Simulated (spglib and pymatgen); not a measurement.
**Rb2TeBr6: one structure**

A powder of Rb$_{2}$TeBr$_{6}$ is tetragonal.

Simulated powder pattern, Mo Kα, λ = 0.71073 Å (kinematic, ideal powder, no thermal factors, no anomalous dispersion; the 18 strongest lines at most, above 1 %, up to 2θ = 45°):

```csv
2θ (°),I/Imax (%)
6.49,28
10.59,9.0
12.50,19
13.01,100
14.88,39
15.11,70
16.36,8.7
21.27,55
21.43,25
24.87,17
25.15,26
26.19,28
33.06,11
33.77,14
34.09,11
34.20,9.9
37.18,9.3
37.48,15
```

Problem. Index the lines and give the lattice centring and cell parameters.

Solution. Centring I, a = b = 7.644 Å, c = 10.978 Å, α = β = γ = 90.00°. Lines: 6.49° (101), 10.59° (112), 12.50° (211)+(121), 13.01° (202), 14.88° (004), 15.11° (220), 16.36° (213)+(123), 21.27° (224), 21.43° (400), 24.87° (206), 25.15° (422)+(242), 26.19° (404), 33.06° (426)+(246), 33.77° (228), 34.09° (444), 34.20° (620)+(260), 37.18° (408), 37.48° (624)+(264). The structure behind the pattern has space group I4/m (No. 87); the lines alone need not fix it.

Structure: Materials Project mp-570324, relaxed with DFT. Analysis: spglib and pymatgen, 0.01 Å.
